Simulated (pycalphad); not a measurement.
**Effect of Ti content in Mn-Ti**

CALPHAD calculation (pycalphad, COST 507 light-alloy database (1999)), 1 atm. These are 1990s assessments: newer ones move some temperatures and phases. Amounts are mole fractions of atoms.

| alloy | liquidus (°C) | first solid | solidus (°C) | phases at 727 °C |
|---|---|---|---|---|
| Mn-38.39Ti (wt.%) | 1316 | LAVES_C14 | 1227 | LAVES_C14 0.61, ALPHA_TIMN 0.39 |
| Mn-59.27Ti (wt.%) | 1187 | bcc | 1182 | ALPHA_TIMN 0.57, bcc 0.43 |
| Mn-81.4Ti (wt.%) | … | bcc | … | … |

**Question.** Some entries are withheld; supply them.

**Answer.** 
- Mn-81.4Ti (wt.%), liquidus (°C): 1450
- Mn-81.4Ti (wt.%), solidus (°C): 1306
- Mn-81.4Ti (wt.%), phases at 727 °C: bcc 1.00

Database names, with the compositions (at.%) that they take in these runs: LAVES_C14: Mn 60-66 Ti 34-40; ALPHA_TIMN: Mn 50 Ti 50.
